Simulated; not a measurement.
Consider Ba2NbGaSeO5 (double perovskite-derived) (I4mm).

```xyz
10
Lattice="-2.9257 2.9257 4.5029 2.9257 -2.9257 4.5029 2.9257 2.9257 -4.5029" Properties=species:S:1:pos:R:3 pbc="T T T"
Ba    2.9257    0.0000    2.5890
Ba    0.0000    2.9257    2.5890
Ga    0.0000    0.0000   -0.2611
Nb    0.0000    0.0000    4.7434
O     1.5478    1.5478   -0.1089
Se    0.0000    0.0000    2.0219
O     0.0000    0.0000    6.7651
O     1.3779    1.3779    4.3940
O    -1.3779    1.3779    4.3940
O     1.3779   -1.3779    4.3940
```

The structure was relaxed with PBEsol. The runs that relaxed it are not among those shown. Spin-orbit coupling is left out unless a run names it. PAW set soft_2, made with PBE.

Gaps computed with an electronic-structure code without a self-energy: PBEsol 1.18 eV, PBEsol+SOC 1.10 eV and HSE06 2.20 eV.

Q: What gap should G0W0 on PBEsol give (4×4×4 mesh, 460 empty bands, screening to 120 eV, default PAW files)?

About 2.71 eV: on its mesh the run moves the gap from 1.18 eV by +1.53 eV. Among the scalar-relativistic levels given, HSE06 is nearest (−0.51 eV). Spin-orbit coupling is not in that value; its −0.08 eV at the PBEsol level would bring it to about 2.63 eV. Bands and cutoff are finite, so the gap is not at the basis limit. The miss can reach some tenths of an eV and take either sign; the mesh is an error of its own. The many-body steps are scalar-relativistic: spin-orbit coupling is not in them.

Measured cost of this study's runs, whether or not they are used above (Ba2NbGaSeO5, 10 atoms, cutoff 420 eV), all on 4 threads of Arm Neoverse V1, shared host:

| run | level | k-mesh | empty bands | screening cutoff | frequencies | wall time |
| --- | --- | --- | --- | --- | --- | --- |
| SCF and bands | PBEsol | 6×6×6 | – | – | – | 20 s |
| G0W0 | PBEsol | 4×4×4 | 460 | 120 eV | contour deformation | 17 min |
| SCF and bands | HSE06 | 4×4×4 | – | – | – | 2.5 min |
| SCF and bands | PBEsol, spin-orbit | 6×6×6 | – | – | – | 1.7 min |

[Paths, hosts, dates, memory and timing lines, banners, echoed tables and standing remarks are left out of the program output.]

[Logs are printed without paths, hosts, clocks, repeated set-up lines and the standing remarks that a program may print on its own settings, such as how far it seeks lower states.]

[Runs of the session that timed out or met a known fault of the program may be left out.]

[Cells called generated may have been cut or substituted from an entry of the Crystallography Open Database or the Materials Project.]

[Hosts, paths, dates, database ids (printed as entryN), source tags and the programs' standing remarks are cut or masked in the printed files.]
